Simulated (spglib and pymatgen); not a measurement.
```cif
data_Dy4O32Tl4W8
_chemical_formula_sum 'Dy4 Tl4 W8 O32'
_space_group_name_H-M_alt 'C2/c'
_space_group_IT_number 15
_space_group_name_Hall '-C 2yc'
_cell_length_a 10.93627
_cell_length_b 10.67587
_cell_length_c 7.46695
_cell_angle_alpha 90.000
_cell_angle_beta 130.197
_cell_angle_gamma 90.000
loop_
_atom_site_label
_atom_site_type_symbol
_atom_site_symmetry_multiplicity
_atom_site_Wyckoff_symbol
_atom_site_fract_x
_atom_site_fract_y
_atom_site_fract_z
_atom_site_occupancy
Dy1 Dy 4 e 0.00000 0.22392 0.25000 1
Tl1 Tl 4 e 0.00000 0.20486 0.75000 1
W1 W 8 f 0.19521 0.49434 0.21788 1
O1 O 8 f 0.31246 0.06723 0.05815 1
O2 O 8 f 0.21882 0.15630 0.62294 1
O3 O 8 f 0.01998 0.39018 0.46608 1
O4 O 8 f 0.13104 0.08566 0.19047 1
```

Question: How many optical modes are there at Γ, of which symmetry, and which show in IR and Raman spectra?

Answer: Point group 2/m, 24 atoms in the primitive cell, 72 modes. Γ = 17Ag + 19Bg + 17Au + 19Bu. Acoustic: Au + 2Bu. IR active: 16Au + 17Bu. Raman active: 17Ag + 19Bg. Silent: none. (Labels as in phonopy's character tables, standard setting.)

Structure: Materials Project mp-1212931, relaxed with DFT. (spglib and pymatgen; tolerance 0.01 Å.)
